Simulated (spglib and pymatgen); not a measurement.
## Lu₂InPd₂: one structure

A powder of Lu$_{2}$InPd$_{2}$ is tetragonal.

Simulated powder pattern, Cu Kα, λ = 1.54184 Å (kinematic, ideal powder, no thermal factors, no anomalous dispersion; the 18 strongest lines at most, above 1 %, up to 2θ = 90°):

| 2θ (°) | I/Imax (%) |
|---|---|
| 26.06 | 6.3 |
| 33.14 | 9.4 |
| 34.55 | 30 |
| 36.55 | 100 |
| 37.19 | 43 |
| 42.64 | 5.4 |
| 49.14 | 9.5 |
| 50.66 | 7.3 |
| 51.68 | 13 |
| 55.99 | 16 |
| 57.39 | 9.5 |
| 65.37 | 16 |
| 67.90 | 9.0 |
| 71.62 | 13 |
| 74.08 | 5.7 |
| 75.29 | 4.6 |
| 84.75 | 4.9 |
| 87.51 | 8.4 |

Index the lines and give the lattice centring and cell parameters.

Centring P, a = b = 7.6450 Å, c = 3.5375 Å, α = β = γ = 90.00°. Lines: 26.06° (210), 33.14° (220), 34.55° (201), 36.55° (211), 37.19° (310), 42.64° (320), 49.14° (410), 50.66° (330), 51.68° (002), 55.99° (411), 57.39° (331), 65.37° (312), 67.90° (511), 71.62° (521), 74.08° (412), 75.29° (332), 84.75° (621), 87.51° (213). The structure behind the pattern has space group P4/mbm (No. 127); the lines alone need not fix it.

The structure is the DFT-relaxed one (GGA, GGA+U or r2SCAN) of Materials Project entry mp-12691. (spglib and pymatgen; tolerance 0.01 Å.)
